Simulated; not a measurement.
# Direct or indirect: MgO (Fm-3m)

```xyz
2
Lattice="0.0000 2.1085 2.1085 2.1085 0.0000 2.1085 2.1085 2.1085 0.0000" Properties=species:S:1:pos:R:3 pbc="T T T"
Mg    0.0000    0.0000    0.0000
O     2.1085    2.1085    2.1085
```

Method: unnamed code (PAW set soft_1), PBE, independent particles, without spin-orbit coupling, line width 0.1 eV (Gaussian). The band structure gives a fundamental gap of 4.71 eV. The spectrum of vertical transitions near the edge:

| E (eV) | Im ε, E ∥ xyz |
| --- | --- |
| 4.26 | 0.00 |
| 4.38 | 0.00 |
| 4.50 | 0.00 |
| 4.62 | 0.02 |
| 4.74 | 0.16 |
| 4.86 | 0.36 |
| 4.98 | 0.49 |
| 5.10 | 0.58 |
| 5.22 | 0.66 |
| 5.34 | 0.72 |
| 5.46 | 0.77 |
| 5.58 | 0.82 |
| 5.70 | 0.86 |
| 5.82 | 0.90 |
| 5.94 | 0.94 |

Task: Is the gap direct or indirect, and about where do vertical transitions set in?

Result: Direct: the band path has its least direct gap at the fundamental one, 4.71 eV, and the curves rise from there. Lines are broadened by 0.1 eV, which spreads the edge.

Run times and hardware (PBE, MgO, 2 atoms, k-mesh 10×10×10, cutoff 420 eV), all on 4 threads of Arm Neoverse N1, shared host:

| run | dense mesh | wall time |
| --- | --- | --- |
| SCF and bands | – | 1.3 s |
| SCF and optical response | 10×10×10 | 4.8 s |

[Logs are printed without paths, hosts, clocks, repeated set-up lines and the standing remarks that a program may print on its own settings, such as how far it seeks lower states.]
